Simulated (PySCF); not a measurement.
C2H3ClO2Si.

```xyz
9

Cl     2.0250    -0.4504     0.0000
Si     0.2908     0.6566     0.0000
O     -0.7485     0.2051     1.2483
C     -1.8360    -0.4311     0.6708
C     -1.8360    -0.4311    -0.6708
O     -0.7485     0.2051    -1.2483
H      0.6490     2.0822     0.0000
H     -2.5690    -0.8636     1.3494
H     -2.5690    -0.8636    -1.3494
```
Charge 0, spin multiplicity 1.

Geometry: B3LYP-D3(BJ)/def2-SVP. This is a generated structure with no PubChem entry under its InChIKey; it may be hypothetical.

The numbers are results of PBE/pcSseg-1 in PySCF, not measurements. Non-relativistic, no solvent.

Question: Give the absolute GIAO shielding of each atom: isotropic value and principal components (ppm). (Estimate from the structure and the level; the computed values follow.)

Answer: 
```json
[
 {"atom": "Cl1", "σ(iso)": "784.9", "σ11": "623.6", "σ22": "735.3", "σ33": "995.8", "span": "372.2"},
 {"atom": "Si2", "σ(iso)": "335.9", "σ11": "313.2", "σ22": "341.3", "σ33": "353.2", "span": "39.9"},
 {"atom": "O3", "σ(iso)": "179.0", "σ11": "113.5", "σ22": "162.9", "σ33": "260.6", "span": "147.1"},
 {"atom": "C4", "σ(iso)": "41.8", "σ11": "-44.3", "σ22": "69.7", "σ33": "100.0", "span": "144.3"},
 {"atom": "C5", "σ(iso)": "41.8", "σ11": "-44.3", "σ22": "69.7", "σ33": "100.0", "span": "144.3"},
 {"atom": "O6", "σ(iso)": "179.0", "σ11": "113.5", "σ22": "162.9", "σ33": "260.6", "span": "147.1"},
 {"atom": "H7", "σ(iso)": "25.1", "σ11": "20.9", "σ22": "23.0", "σ33": "31.4", "span": "10.5"},
 {"atom": "H8", "σ(iso)": "24.5", "σ11": "22.7", "σ22": "24.6", "σ33": "26.0", "span": "3.3"},
 {"atom": "H9", "σ(iso)": "24.5", "σ11": "22.7", "σ22": "24.6", "σ33": "26.0", "span": "3.3"}
]
```
